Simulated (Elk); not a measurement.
# Does YAl3Fe carry moments in Elk?, part 2 of 2

Wanted: the moments of YAl3Fe and the energy gained by spin polarisation.

Elk 11.2.3 (patched build); LDA (Perdew-Wang); all-electron APW+lo, Dirac cores, scalar-relativistic bands.

So far. Step 2 (Order 1, typed as ferro +): After 24 cycles the largest moment stands at 1.59 μB.

### 3. Run 2 (no spin polarisation)

This run holds no moments, which gives a state to set the others against.

Input file elk.in:

```
tasks
  0

xctype
  3

rgkmax
  7.0

nempty
  14

swidth
  0.003

epsengy
  1e-05

maxscl
  100

lmaxi
  3

sppath
  './'

avec
  -3.91915403247 3.91915403247 9.55904921032
  3.91915403247 -3.91915403247 9.55904921032
  3.91915403247 3.91915403247 -9.55904921032

atoms
  3
  'Y.in'
  1
  0.1336000000 0.1336000000 0.0000000000   0.000000 0.000000 0.000000
  'Al.in'
  3
  0.8827000000 0.3827000000 0.5000000000   0.000000 0.000000 0.000000
  0.3827000000 0.8827000000 0.5000000000   0.000000 0.000000 0.000000
  0.7515000000 0.7515000000 0.0000000000   0.000000 0.000000 0.000000
  'Fe.in'
  1
  0.5204000000 0.5204000000 0.0000000000   0.000000 0.000000 0.000000

ngridk
  8 8 8
```

Run with:

```sh
OMP_NUM_THREADS=4 elk
```

Numbers of over 12 decimals in the logs are rounded to 6 here.

What it wrote:

```text
Warning(gndstate): core states of species 2 leak from the muffin-tin :   0.9265959547E-03

--- INFO.OUT ---
┌─────────────────────────┐
│ Elk code version 11.2.3 │
└─────────────────────────┘

All units are atomic (Hartree, Bohr, etc.)

┌─────────────────────────────────────────────────┐
│ Ground-state run starting from atomic densities │
└─────────────────────────────────────────────────┘

Lattice vectors :
  -3.919154032       3.919154032       9.559049210
   3.919154032      -3.919154032       9.559049210
   3.919154032       3.919154032      -9.559049210

Species : 1 (Y)
 parameters loaded from : Y.in
 name : yttrium
 nuclear charge    :   -39.00000000
 electronic charge :    39.00000000
 atomic mass :    162065.4503
 muffin-tin radius :    2.600000000
 number of radial points in muffin-tin :    597
 inner part over the whole radius :   0.9871815862E-02
 number on inner part of muffin-tin    :    424
 approximate nuclear radius :   0.8135895711E-04
 number of mesh points to nuclear radius :    208
 atomic positions (lattice), magnetic fields (Cartesian) :
  1 :   0.00000000  0.00000000  0.00000000    0.00000000  0.00000000  0.00000000

Species : 2 (Al)
 parameters loaded from : Al.in
 name : aluminium
 nuclear charge    :   -13.00000000
 electronic charge :    13.00000000
 atomic mass :    49184.33496
 muffin-tin radius :    2.089135565
 number of radial points in muffin-tin :    397
 inner part over the whole radius :   0.9788015271E-02
 number on inner part of muffin-tin    :    276
 approximate nuclear radius :   0.5839653600E-04
 number of mesh points to nuclear radius :    123
 atomic positions (lattice), magnetic fields (Cartesian) :
  1 :   0.74910000  0.24910000  0.50000000    0.00000000  0.00000000  0.00000000
  2 :   0.24910000  0.74910000  0.50000000    0.00000000  0.00000000  0.00000000
  3 :   0.61790000  0.61790000  0.00000000    0.00000000  0.00000000  0.00000000

Species : 3 (Fe)
 parameters loaded from : Fe.in
 name : iron
 nuclear charge    :   -26.00000000
 electronic charge :    26.00000000
 atomic mass :    101799.2075
 muffin-tin radius :    2.279056980
 number of radial points in muffin-tin :    497
 inner part over the whole radius :   0.9891995175E-02
 number on inner part of muffin-tin    :    350
 approximate nuclear radius :   0.7160107270E-04
 number of mesh points to nuclear radius :    167
 atomic positions (lattice), magnetic fields (Cartesian) :
  1 :   0.38680000  0.38680000  0.00000000    0.00000000  0.00000000  0.00000000

Total number of atoms per unit cell :    5
Total muffin-tin volume :    237.7878563
 ratio of muffin-tin to unit cell volume :   0.4048837229

Spin treatment :
 spin-unpolarised

Number of Bravais lattice symmetries :   16
Number of crystal symmetries         :    8
Crystal has no inversion symmetry
Complex Hermitian eigensolver will be used

k-point grid :      8     8     8
k-point offset :    0.000000000       0.000000000       0.000000000
k-point set is reduced with full crystal symmetry group
Total number of k-points :      100

Muffin-tin radius times maximum |G+k| :    7.000000000
 using average radius
Maximum |G+k| for APW functions       :    3.140009336
Maximum (1/2)|G+k|²                   :    4.929829314
Maximum |G| for potential and density :    12.00000000
Constant for pseudocharge density :    8
 order of it for each species :   15  15  15
 order of it for pair densities of each species (exact exchange by exxq0 0: 15) :   13   8  10
Radial integration step length :    1

G-vector grid sizes :     45    45    45
Number of G-vectors :    17065

Maximum angular momentum used for
 APW functions            :    8
 outer part of muffin-tin :    6
 inner part of muffin-tin :    3

Number of empty states         :     70
Total number of valence states :     98
Total number of core states    :     50

Third-order local-orbitals added for an l without core states : T
Total number of local-orbitals :     66

Exchange-correlation functional :      3     0     0
 Perdew-Wang/Ceperley-Alder, Phys. Rev. B 45, 13244 (1992)
 gradient requirement :    0
 local density approximation (LDA)

Smearing type :    3
 Fermi-Dirac
Smearing width :   0.3000000000E-02
Effective electronic temperature (K) :    947.3250744

Mixing type :    3
 Broyden mixing, J. Phys. A: Math. Gen. 17, L317 (1984)

Kohn-Sham potential initialised from atomic data

┌──────────────────────────────┐
│ Self-consistent loop started │
└──────────────────────────────┘

┌─────────────────┐
│ Loop number : 1 │
└─────────────────┘

Energies :
 Fermi                       :     0.168729
 sum of occupied eigenvalues :     -3125.0111174757
 electron kinetic            :      5510.4420837261
 core electron kinetic       :      5114.5598257932
 Coulomb                     :     -10674.357579389
 Coulomb potential           :     -8322.9096842130
 nuclear-nuclear             :     -716.65157823730
 electron-nuclear            :     -11608.925400364
 Hartree                     :      1651.2193992125
 Madelung                    :     -6512.9027372825
 xc potential                :     -312.54351698880
 exchange                    :     -205.21115815749
 correlation                 :     -8.829111
 electron entropic           :    -0.22846682814156E-02
 total energy                :     -5377.9580494717

Density of states at Fermi energy :    78.37820880
 (states/Hartree/unit cell)

Estimated indirect band gap :   0.6055119295E-03
 from k-point 40 to k-point 3
Estimated direct band gap   :   0.1094262269E-01
 at k-point 94

Charges :
 core                        :    50.00000000
 valence                     :    54.00000000
 interstitial                :    7.774229769
 muffin-tins (core leakage)
  species : 1 (Y)
   atom 1                    :    36.31876326     (  0.4220206321E-05)
  species : 2 (Al)
   atom 1                    :    11.01220797     (  0.9495803288E-03)
   atom 2                    :    11.01220797     (  0.9495803288E-03)
   atom 3                    :    11.16976596     (  0.9575692690E-03)
  species : 3 (Fe)
   atom 1                    :    26.71282508     ( -0.3566239279E-05)
 total in muffin-tins        :    96.22577023
 total calculated charge     :    103.9970145
 total charge                :    104.0000000
 error                       :   0.2985528737E-02

[... earlier loops left out ...]

┌──────────────────┐
│ Loop number : 20 │
└──────────────────┘

Energies :
 Fermi                       :     0.268089
 sum of occupied eigenvalues :     -3119.2177373671
 electron kinetic            :      5501.3603531131
 core electron kinetic       :      5115.1168526115
 Coulomb                     :     -10666.923093763
 Coulomb potential           :     -8338.9794766782
 nuclear-nuclear             :     -716.65157823730
 electron-nuclear            :     -11577.800760926
 Hartree                     :      1627.5292454000
 Madelung                    :     -6497.4333554239
 xc potential                :     -281.59861380204
 exchange                    :     -203.94425962851
 correlation                 :     -8.783504
 electron entropic           :    -0.36986380660508E-02
 total energy                :     -5378.2942026249

Density of states at Fermi energy :    123.5188968
 (states/Hartree/unit cell)

Estimated indirect band gap :   0.4163060417E-03
 from k-point 69 to k-point 43
Estimated direct band gap   :   0.1019529165E-02
 at k-point 64

Charges :
 core                        :    50.00000000
 valence                     :    54.00000000
 interstitial                :    8.801701591
 muffin-tins (core leakage)
  species : 1 (Y)
   atom 1                    :    36.78859810     (  0.3790529679E-05)
  species : 2 (Al)
   atom 1                    :    11.12800730     (  0.9050107680E-03)
   atom 2                    :    11.12800730     (  0.9050107680E-03)
   atom 3                    :    11.23844213     (  0.9265959547E-03)
  species : 3 (Fe)
   atom 1                    :    24.91524359     ( -0.3566239570E-05)
 total in muffin-tins        :    95.19829841
 total calculated charge     :    103.9971043
 total charge                :    104.0000000
 error                       :   0.2895690189E-02

┌──────────────────────────────┐
│ Self-consistent loop stopped │
└──────────────────────────────┘

Warning : core states of species 2 leak from the muffin-tin :   0.9265959547E-03

Wrote STATE.OUT
```

Elapsed: 64 s, on 4 threads of Arm Neoverse V2, shared host; peak memory 0.2 GiB.

Read from the output:

| Item | Value |
| --- | --- |
| density of states at the Fermi level | 4.539 states/eV/cell |
| final state | non-magnetic (no spin polarisation) |

It lies 48.5 meV a seeded atom over the first start.

### 4. The states side by side

These are free energies at a smearing of 0.0816 eV, so its entropy term is in the differences. They are divided by the number of seeded atoms, so that cells of unlike size compare.

Orders:

```tsv
start	final state	typed order kept	energy over the lowest (meV a seeded atom)	largest sphere moment (μB)	net moment (μB a primitive cell)	DOS at the Fermi level (states/eV a primitive cell)	mesh matched	CPU time (s)
ferro +	ferromagnetic	yes	0	1.586	1.631	5.15	yes	1660
no spin polarisation	non-magnetic	-	48.48	0	0	4.539	yes	251.6
```

### 5. Results

| Quantity | Value |
| --- | --- |
| lower run | with moments |
| largest site moment | 1.59 μB |
| energy gained by spin polarisation | 48.5 meV a seeded atom |

In words: The crystal holds moments, up to 1.59 μB, and gains 48.5 meV a seeded atom by them. No antiferromagnetic order was tried, so the session says nothing on how the moments order.

[Logs and program files are shortened in this print: banners, set-up blocks, solver, clock and traceback lines can be left out without a mark of their own.]

[Logs are printed without paths, hosts, clocks, repeated set-up lines and the standing remarks that a program may print on its own settings, such as how far it seeks lower states.]

[Hosts, paths, dates, database ids (printed as entryN), source tags and the programs' standing remarks are cut or masked in the printed files.]

[Where a cell is said to come from a database of computed structures, the database is the Materials Project.]
